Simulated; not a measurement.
Output of an unnamed-code run (abridged):

```
WARN dft: RAYON_NUM_THREADS=1 ignored (pool sized by the plan → 1); use --threads N
scf.n_bands auto-derived: 45 (N_el = 72.0; filled up to band 36; 44 by the electrons, moments and atoms)
Pseudopotentials: kind: paw
Pseudopotential: Cs, paw, valence charge 9
Pseudopotential: Zn, paw, valence charge 12
Pseudopotential: P, paw, valence charge 5
Crystal: 8 atoms, lattice volume = 380.127 Å³
Basis set: ecut = 420 eV, 7445 PW (Γ), exchange–correlation on 60×60×320 points (8 copies of the dense FFT grid, shifted against one another)
Bands: 45, of which v1, the nominal top of the filled ones, is band 36 counted from 1 (35 counted from 0)
Symmetry: 8 space group operations
Space group: P4mm (ITA 99), of the structure as read, at distance tolerance 7.2e-5 Å
k-points: 10 of 36
PAW frozen core: Cs, regenerated for the run's functional, and the local potential with it
PAW frozen core: Zn, regenerated for the run's functional, and the local potential with it
PAW frozen core: P, regenerated for the run's functional, and the local potential with it
Initial density: superposition of atomic densities (neutral atoms: chi_scale 0, normalization atom), corrected by the library's trained network
Initial wavefunctions: pseudopotential atomic-orbital guess
Eigensolver: davidson
Functional: x = pbesol(κ = 0.804, μ = 0.12345679012345678), c = pbesol(β = 0.046)
SCF iter   1: F=—  HF=-20928.734131 eV  |F-HF|=—  |Δ(HF+E_count)|=         —  Δρ=4.90e-3  dr2=2.47e0  ethr=1.77e-3  ⟨swp⟩=14.0  Hψ=3004  notcnv=0  defer=1
all-band conjugate gradients solve this SCF's bands
preconditioner: auto → LDOS
SCF iter   2: F=—  HF=-20928.678658 eV  |F-HF|=—  |Δ(HF+E_count)|=   5.55e-2  Δρ=3.22e-3  dr2=1.01e-1  ethr=1.77e-3  ⟨swp⟩=2.7  Hψ=588  notcnv=0
SCF iter   3: F=—  HF=-20928.674853 eV  |F-HF|=—  |Δ(HF+E_count)|=   3.80e-3  Δρ=2.39e-3  dr2=1.50e-2  ethr=1.40e-4  ⟨swp⟩=2.0  Hψ=746  notcnv=0
SCF iter   4: F=—  HF=-20928.668954 eV  |F-HF|=—  |Δ(HF+E_count)|=   5.90e-3  Δρ=5.07e-4  dr2=1.44e-3  ethr=2.08e-5  ⟨swp⟩=2.0  Hψ=801  notcnv=0
SCF iter   5: F=—  HF=-20928.668811 eV  |F-HF|=—  |Δ(HF+E_count)|=   1.44e-4  Δρ=2.15e-4  dr2=2.98e-4  ethr=2.01e-6  ⟨swp⟩=2.0  Hψ=733  notcnv=0
SCF iter   6: F=—  HF=-20928.668789 eV  |F-HF|=—  |Δ(HF+E_count)|=   2.14e-5  Δρ=1.22e-4  dr2=1.11e-4  ethr=4.13e-7  ⟨swp⟩=2.0  Hψ=764  notcnv=0
SCF iter   7: F=—  HF=-20928.668772 eV  |F-HF|=—  |Δ(HF+E_count)|=   1.76e-5  Δρ=2.72e-5  dr2=1.42e-5  ethr=1.54e-7  ⟨swp⟩=2.0  Hψ=698  notcnv=0
SCF iter   8: F=—  HF=-20928.668825 eV  |F-HF|=—  |Δ(HF+E_count)|=   5.36e-5  Δρ=1.19e-5  dr2=2.26e-6  ethr=1.97e-8  ⟨swp⟩=2.0  Hψ=678  notcnv=0
SCF iter   9: F=—  HF=-20928.668826 eV  |F-HF|=—  |Δ(HF+E_count)|=   5.46e-7  Δρ=4.21e-6  dr2=2.17e-7  ethr=3.14e-9  ⟨swp⟩=2.1  Hψ=661  notcnv=0
SCF iter  10: F=-20928.668826 eV  HF=-20928.668826 eV  |F-HF|=4.72e-9  |Δ(HF+E_count)|=   1.12e-8  Δρ=1.17e-6  dr2=2.18e-8  ethr=1.39e-10  ⟨swp⟩=9.9  Hψ=2252  notcnv=0
SCF 1 converged in 10 iterations: F = -20928.668826 eV  dr2 = 2.18e-8
SCF converged after 10 iterations
Free energy (F): -20928.668826 eV
Harris-Foulkes:  -20928.668826 eV  (|F-HF|=4.72e-9)
Internal energy: -20928.365678 eV  (E = F + TS)
E sigma→0 (E₀):  -20928.517252 eV
Entropy (-TS):   -0.303147 eV (-37.893 meV/atom)
Fermi energy:    0.611707 eV
--- Per-component energies (eV) ---
  E_band       = -437.244671
  E_kinetic    = 867.941227
  E_local      = -35011.736880  (includes V_loc(G=0)·N_el)
  E_nonlocal   = 2586.645110
  E_hartree    = 16624.855198
  E_xc         = -893.332573
  E_vxc        = -511.432896  (∫ρ·V_xc dr)
  E_paw        = -13802.825256  (= ΣΔE_a)
  E_vpaw       = -1618.355928  (= ΣTr[D̂ρ^β])
  E_aug_tail   = -0.001482  (compensation charges beyond the density's cutoff)
  E_ewald      = 8696.617110
  E_core_change = 3.471868  (= ΣΔE_core)
  E_smearing   = -0.303147  (= −TS)
  E_closure    = 0.000000  (closes the sum)
  Σ components = -20928.668826   (vs F -20928.668826, Δ=0.00e0)
--- Forces (eV/Å), atoms counted from 1 ---
  atom   1  Cs     0.00000000     0.00000000     0.22800265
  atom   2  Zn     0.00000000     0.00000000     0.73577572
  atom   3  Zn     0.00000000     0.00000000     0.24092386
  atom   4  Zn    -0.00000000     0.00000000     0.73577572
  atom   5  Zn     0.00000000     0.00000000     0.24092386
  atom   6  P     -0.00000000     0.00000000    -0.53511649
  atom   7  P      0.00000000     0.00000000    -0.36443866
  atom   8  P     -0.00000000     0.00000000    -1.28188003
  max |Σ_I F_I| component: 3.34e-5 eV/Å
--- Stress (GPa, compression-positive) ---
       -2.529140       0.000000       0.000000
        0.000000      -2.529140       0.000000
        0.000000       0.000000      -1.488614
  P = ⅓ Tr σ = -2.1823 GPa (-21.823 kbar)
  The stress holds the Pulay correction. Without it, at fixed plane waves, as pw.x and ABINIT print it: P = -2.2044 GPa
--- Band table (eV; the first three rows and the last of 10) ---
  k-point 0: bands = ["-21.4659", "-11.0014", "-10.4910", "-8.8612", "-8.2011", "-7.8850", "-7.8850", "-7.1398", "-7.0268", "-7.0268", "-7.0093", "-6.9024", "-6.5975", "-6.5975", "-6.5816", "-6.4781", "-6.4108", "-6.3059", "-6.3059", "-6.2594", [...]
  k-point 1: bands = ["-21.4452", "-10.8814", "-10.3449", "-8.8266", "-8.2169", "-8.1203", "-7.8570", "-7.1132", "-7.0476", "-6.9987", "-6.9555", "-6.8262", "-6.6128", "-6.6013", "-6.5961", "-6.5144", "-6.3878", "-6.3414", "-6.3081", "-6.2647", [...]
  k-point 2: bands = ["-21.4030", "-10.6220", "-9.9931", "-8.8118", "-8.4924", "-8.2509", "-7.7996", "-7.0520", "-6.9993", "-6.9109", "-6.8513", "-6.7279", "-6.6527", "-6.6482", "-6.6313", "-6.5355", "-6.5196", "-6.3142", "-6.2320", "-6.1596", [...]
  k-point 9: bands = ["-21.3025", "-9.9544", "-9.1828", "-8.7038", "-8.7038", "-8.3946", "-8.0951", "-7.1738", "-7.1738", "-6.8612", "-6.7438", "-6.7438", "-6.6352", "-6.5897", "-6.5897", "-6.5259", "-6.4703", "-6.4703", "-6.4103", "-6.0282", [...]
```

The structure:

```xyz
8
Lattice="4.0746 0.0000 0.0000 0.0000 4.0746 0.0000 0.0000 0.0000 22.8955" Properties=species:S:1:pos:R:3 pbc="T T T"
Cs     0.0000     0.0000    10.6532
Zn     2.0373     0.0000    14.3065
Zn     2.0373     0.0000     7.0000
Zn     0.0000     2.0373    14.3065
Zn     0.0000     2.0373     7.0000
P      2.0373     2.0373    13.0301
P      2.0373     2.0373     8.2764
P      0.0000     0.0000    15.8955
```

Question: What input produced this log?

Answer: Other spellings and defaults could give the same log, and not every line can be read from it. The input that was run (DFT, PBEsol, plane waves, default PAW files made with PBE):

Input for a build of the unnamed code from before 0.2:
```yaml
crystal:
  lattice:
    - [4.074642, 0.000000, 0.000000]
    - [0.000000, 4.074642, 0.000000]
    - [0.000000, 0.000000, 22.895511]
  atoms:
    - { symbol: Cs, position_ang: [0.000000, 0.000000, 10.653213] }
    - { symbol: Zn, position_ang: [2.037321, 0.000000, 14.306512] }
    - { symbol: Zn, position_ang: [2.037321, 0.000000, 7.000005] }
    - { symbol: Zn, position_ang: [0.000000, 2.037321, 14.306512] }
    - { symbol: Zn, position_ang: [0.000000, 2.037321, 7.000005] }
    - { symbol: P, position_ang: [2.037321, 2.037321, 13.030110] }
    - { symbol: P, position_ang: [2.037321, 2.037321, 8.276407] }
    - { symbol: P, position_ang: [0.000000, 0.000000, 15.895506] }
basis:
  ecutwfc: 420.0
kpoints:
  mp_grid: { grid: [6, 6, 1] }
hamiltonian:
  xc: pbesol
  pseudopotentials: { kind: paw }
scf:
  occupations: { method: fermi_dirac, width: 0.136 }
output:
  forces: true
  eigenvalues: true
  stress: true
```

The starting cell comes from a database of computed structures (which also holds hypothetical and non-ambient phases and stackings), without a prior relaxation at this level. The slab is cut from that crystal, and its faces are unrelaxed. Its lattice was rescaled by up to half a per cent. Spin polarisation is off, though cut faces can carry moments; the slab shows no gap. The two faces of this cut differ, and no dipole correction was used. Forces in this geometry exceed 1 eV/Å.

The unnamed code is a first-principles code.
